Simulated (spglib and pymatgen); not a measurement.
Space group Pbcn (No. 60); a = 6.524 Å, b = 15.458 Å, c = 6.871 Å, α = 90.00°, β = 90.00°, γ = 90.00°

```json
[
 {"atom": "Ba", "site": "4c", "symmetry": ".2.", "x": "0.0000", "y": "0.1292", "z": "0.2500"},
 {"atom": "Zn", "site": "4c", "symmetry": ".2.", "x": "0.0000", "y": "0.3902", "z": "0.2500"},
 {"atom": "Cl", "site": "8d", "symmetry": "1", "x": "0.1466", "y": "0.3000", "z": "0.0264"},
 {"atom": "Cl", "site": "8d", "symmetry": "1", "x": "0.2530", "y": "0.4626", "z": "0.4068"}
]
```

### Question
Generate every atomic position in the conventional cell.

### Answer
24 atoms, in fractional coordinates:

```csv
atom,x,y,z
Ba,0.0000,0.1292,0.2500
Ba,0.0000,0.8708,0.7500
Ba,0.5000,0.3708,0.7500
Ba,0.5000,0.6292,0.2500
Zn,0.0000,0.3902,0.2500
Zn,0.0000,0.6098,0.7500
Zn,0.5000,0.1098,0.7500
Zn,0.5000,0.8902,0.2500
Cl,0.1466,0.3000,0.0264
Cl,0.1466,0.7000,0.5264
Cl,0.3534,0.2000,0.5264
Cl,0.3534,0.8000,0.0264
Cl,0.6466,0.2000,0.9736
Cl,0.6466,0.8000,0.4736
Cl,0.8534,0.3000,0.4736
Cl,0.8534,0.7000,0.9736
Cl,0.2470,0.0374,0.9068
Cl,0.2470,0.9626,0.4068
Cl,0.2530,0.4626,0.4068
Cl,0.2530,0.5374,0.9068
Cl,0.7470,0.4626,0.0932
Cl,0.7470,0.5374,0.5932
Cl,0.7530,0.0374,0.5932
Cl,0.7530,0.9626,0.0932
```

Structure: Materials Project mp-23522, relaxed with DFT. Analysis: spglib and pymatgen, 0.01 Å.
